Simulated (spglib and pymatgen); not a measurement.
**CaMg2 structure problem**

Space group P6₃/mmc (No. 194); a = b = 6.2756 Å, c = 9.9072 Å, α = β = 90.00°, γ = 120.00°

```
atom  site  symmetry       x       y       z
----  ----  --------  ------  ------  ------
Ca      4f       3m.  0.3333  0.6667  0.0619
Mg      6h       mm2  0.3360  0.1680  0.2500
Mg      2a      -3m.  0.0000  0.0000  0.0000
```

Problem. List the strongest reflections for Ag Kα radiation (λ = 0.560885 Å).

Solution. Simulated powder pattern, Ag Kα, λ = 0.560885 Å (kinematic, ideal powder, no thermal factors, no anomalous dispersion; the 30 strongest lines at most, above 1 %, up to 2θ = 30°):

```csv
2θ (°),d (Å),I/Imax (%),hkl
8.79,3.661,5.2,(1 0 -1 2)
10.26,3.138,45,(1 1 -2 0)
11.41,2.822,77,(1 0 -1 3)
11.85,2.717,13,(2 0 -2 0)
12.15,2.651,100,(1 1 -2 2)
12.29,2.621,70,(2 0 -2 1)
13.00,2.477,12,(0004)
13.52,2.382,7.1,(2 0 -2 2)
14.30,2.254,7.2,(1 0 -1 4)
17.33,1.862,5.7,(1 0 -1 5)
17.81,1.812,9.3,(3 0 -3 0)
18.50,1.744,37,(2 1 -3 3)
18.97,1.701,28,(3 0 -3 2)
19.56,1.651,4.0,(0006)
20.18,1.601,33,(2 0 -2 5)
20.43,1.581,5.7,(2 1 -3 4)
20.45,1.580,3.1,(1 0 -1 6)
20.59,1.569,30,(2 2 -4 0)
22.68,1.426,4.8,(2 1 -3 5)
22.93,1.411,11,(2 0 -2 6)
23.60,1.371,17,(3 1 -4 3)
24.05,1.346,9.2,(4 0 -4 1)
24.43,1.325,11,(2 2 -4 4)
26.86,1.207,4.4,(1 0 -1 8)
27.36,1.186,4.4,(4 1 -5 0)
27.82,1.166,9.8,(3 2 -5 3)
28.14,1.153,14,(4 1 -5 2)
28.18,1.152,3.9,(1 1 -2 8)
28.55,1.137,6.6,(2 2 -4 6)
28.99,1.121,9.4,(4 0 -4 5)
```

The structure is the DFT-relaxed one (GGA, GGA+U or r2SCAN) of Materials Project entry mp-2432. By spglib and pymatgen, symprec 0.01 Å.
